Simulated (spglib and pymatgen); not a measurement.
Nb4VS8: one structure

```
CELL_PARAMETERS angstrom
      6.70721     0.00000     0.00000
     -3.35360     5.80861     0.00000
      0.00000     0.00000    12.24635
ATOMIC_POSITIONS crystal
  Nb 0.00000 0.00000 0.75000
  Nb 0.00000 0.00000 0.25000
  Nb 0.49446 0.98893 0.75000
  Nb 0.50554 0.01107 0.25000
  Nb 0.50554 0.49446 0.25000
  Nb 0.49446 0.50554 0.75000
  Nb 0.01107 0.50554 0.75000
  Nb 0.98893 0.49446 0.25000
  V  0.00000 0.00000 0.00000
  V  0.00000 0.00000 0.50000
  S  0.66667 0.33333 0.37983
  S  0.33333 0.66667 0.62017
  S  0.33333 0.66667 0.87983
  S  0.66667 0.33333 0.12017
  S  0.83381 0.66762 0.87807
  S  0.16619 0.33238 0.12193
  S  0.16619 0.83381 0.37807
  S  0.83381 0.16619 0.62193
  S  0.33238 0.16619 0.87807
  S  0.66762 0.83381 0.12193
  S  0.16619 0.33238 0.37807
  S  0.83381 0.66762 0.62193
  S  0.83381 0.16619 0.87807
  S  0.16619 0.83381 0.12193
  S  0.66762 0.83381 0.37807
  S  0.33238 0.16619 0.62193
```

Q: Give it as an XYZ file.

A: 
```xyz
26
Lattice="6.7072 0.0000 0.0000 -3.3536 5.8086 0.0000 0.0000 0.0000 12.2463" Properties=species:S:1:pos:R:3 pbc="T T T"
Nb     0.0000     0.0000     9.1848
Nb     0.0000     0.0000     3.0616
Nb     0.0000     5.7443     9.1848
Nb     3.3536     0.0643     3.0616
Nb     1.7325     2.8722     3.0616
Nb     1.6211     2.9365     9.1848
Nb    -1.6211     2.9365     9.1848
Nb     4.9747     2.8722     3.0616
V      0.0000     0.0000     0.0000
V      0.0000     0.0000     6.1232
S      3.3536     1.9362     4.6515
S      0.0000     3.8724     7.5948
S      0.0000     3.8724    10.7747
S      3.3536     1.9362     1.4716
S      3.3536     3.8779    10.7532
S      0.0000     1.9307     1.4932
S     -1.6816     4.8433     4.6300
S      5.0352     0.9653     7.6164
S      1.6720     0.9653    10.7532
S      1.6816     4.8433     1.4932
S      0.0000     1.9307     4.6300
S      3.3536     3.8779     7.6164
S      5.0352     0.9653    10.7532
S     -1.6816     4.8433     1.4932
S      1.6816     4.8433     4.6300
S      1.6720     0.9653     7.6164
```

Coordinates from mp-1194374 of the Materials Project (computed, not measured). By spglib and pymatgen, symprec 0.01 Å.
